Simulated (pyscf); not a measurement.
One four-centre exchange on the singlet surface with elements of a group swapped. ωB97M-D3(BJ)/def2-TZVP, kcal/mol, from the separated reactants. Optimised with ωB97X-D3(BJ)/def2-SVP in PySCF.

| step | barrier | reaction energy | imaginary mode (i cm⁻¹) |
|---|---|---|---|
| `[O]=[V]([OH])([OH])[OH]` + `[NH3]` → `[NH2][V](=[O])([OH])[OH]` + `[OH2]` | 18.9 | +9.6 | 1027 |
| `[O]=[Nb]([OH])([OH])[OH]` + `[NH3]` → `[NH2][Nb](=[O])([OH])[OH]` + `[OH2]` | [?] | [?] | 905 |

Problem. Complete the blanks.

Solution. 
- `[O]=[Nb]([OH])([OH])[OH]` + `[NH3]` → `[NH2][Nb](=[O])([OH])[OH]` + `[OH2]`, barrier: 11.9
- `[O]=[Nb]([OH])([OH])[OH]` + `[NH3]` → `[NH2][Nb](=[O])([OH])[OH]` + `[OH2]`, reaction energy: +11.9

Row 1: On the reactant side the descent ends in an adduct with a N–V contact, 7.0 kcal/mol under the separated species and 24.7 kcal/mol under the saddle at ωB97X-D3(BJ)/def2-TZVP. On the product side the descent ends in a complex (not fully relaxed), 6.9 kcal/mol under the separated species and 15.2 kcal/mol under the saddle at ωB97X-D3(BJ)/def2-TZVP. Row 2: On the reactant side the descent ends in an adduct with a N–Nb contact, 16.3 kcal/mol under the separated species and 26.3 kcal/mol under the saddle at ωB97X-D3(BJ)/def2-TZVP. On the product side the descent ends in an adduct with a Nb–O contact, 8.5 kcal/mol under the separated species and 6.9 kcal/mol under the saddle at ωB97X-D3(BJ)/def2-TZVP. Each row is the saddle that its search found. Elements past Kr carry the def2 core potentials, without spin-orbit coupling.
